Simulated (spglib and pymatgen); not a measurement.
Simulated powder pattern, Co Kα, λ = 1.79026 Å (kinematic, ideal powder, no thermal factors, no anomalous dispersion; the 14 strongest lines at most, above 1 %, up to 2θ = 90°):

```json
[
 {"2θ (°)": "21.61", "I/Imax (%)": "1.5"},
 {"2θ (°)": "32.23", "I/Imax (%)": "16"},
 {"2θ (°)": "37.89", "I/Imax (%)": "5.9"},
 {"2θ (°)": "44.04", "I/Imax (%)": "25"},
 {"2θ (°)": "48.34", "I/Imax (%)": "26"},
 {"2θ (°)": "50.58", "I/Imax (%)": "100"},
 {"2θ (°)": "59.47", "I/Imax (%)": "2.7"},
 {"2θ (°)": "63.01", "I/Imax (%)": "3.0"},
 {"2θ (°)": "64.90", "I/Imax (%)": "2.3"},
 {"2θ (°)": "67.44", "I/Imax (%)": "14"},
 {"2θ (°)": "79.91", "I/Imax (%)": "1.5"},
 {"2θ (°)": "80.05", "I/Imax (%)": "2.5"},
 {"2θ (°)": "80.99", "I/Imax (%)": "17"},
 {"2θ (°)": "89.85", "I/Imax (%)": "2.9"}
]
```

Q: To which candidate does the pattern belong?
A. TcP3, Pnma (No. 62), a = 15.3642 Å, b = 3.1174 Å, c = 5.1331 Å, α = β = γ = 90.00°
B. PtSe2, P-3m1 (No. 164), a = b = 3.7173 Å, c = 5.8201 Å, α = β = 90.00°, γ = 120.00°
C. TiTc, Pm-3m (No. 221), a = b = c = 3.0945 Å, α = β = γ = 90.00°
D. Tc3Pt, P6₃/mmc (No. 194), a = b = 5.5139 Å, c = 4.3723 Å, α = β = 90.00°, γ = 120.00°

A: D, Tc3Pt, P6₃/mmc (No. 194), a = b = 5.5139 Å, c = 4.3723 Å, α = β = 90.00°, γ = 120.00°

Other candidates: TcP3, DFT-relaxed, Materials Project mp-28029; TiTc, DFT-relaxed, Materials Project mp-11573; PtSe2, DFT-relaxed, Materials Project mp-1115.

Structure: Materials Project mp-867281, relaxed with DFT. (spglib and pymatgen; tolerance 0.01 Å.)
